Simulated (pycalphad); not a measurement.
An equivalent pycalphad script:

```python
from pycalphad import Database, equilibrium, calculate, variables as v
import numpy as np
db = Database('COST507.tdb')
comps = ['NI', 'CU', 'VA']
phases = ['FCC_A1', 'LIQUID']
eq = equilibrium(db, comps, phases, {v.X('CU'): 0.0047, v.T: np.arange(1900, 499, -25), v.P: 101325, v.N: 1}, output=['HM', 'SM'])
```

CALPHAD calculation (pycalphad, COST 507 light-alloy database (1999)), 1 atm. These are 1990s assessments: newer ones move some temperatures and phases. Amounts are mole fractions of atoms. Kinetics are ignored, which matters at the lower temperatures.

Results at three of the temperatures:

```
T = 1800.00 K, P = 101325 Pa, N = 1 mol of atoms
G = -107970 J/mol, H = 68041 J/mol, S = 97.78 J/(mol K)  (SER reference)
chemical potentials (J/mol): Ni -107648, Cu -176246
phase             fraction      x(Ni)      x(Cu)
LIQUID              1.0000     0.9953     0.0047
```

```
T = 1525.00 K, P = 101325 Pa, N = 1 mol of atoms
G = -84014 J/mol, H = 39783 J/mol, S = 81.18 J/(mol K)  (SER reference)
chemical potentials (J/mol): Ni -83758, Cu -138295
phase             fraction      x(Ni)      x(Cu)
FCC_A1              1.0000     0.9953     0.0047
```

```
T = 500.00 K, P = 101325 Pa, N = 1 mol of atoms
G = -16499 J/mol, H = 5707 J/mol, S = 44.41 J/(mol K)  (SER reference)
chemical potentials (J/mol): Ni -16447, Cu -27404
phase             fraction      x(Ni)      x(Cu)
FCC_A1              1.0000     0.9953     0.0047
```

Changes of the phase set, refined by bisection:

```
T (°C)     phases above     phases below
------  ---------------  ---------------
1453.7           LIQUID  FCC_A1 + LIQUID
1453.3  FCC_A1 + LIQUID           FCC_A1
```

FCC_A1 is fcc.
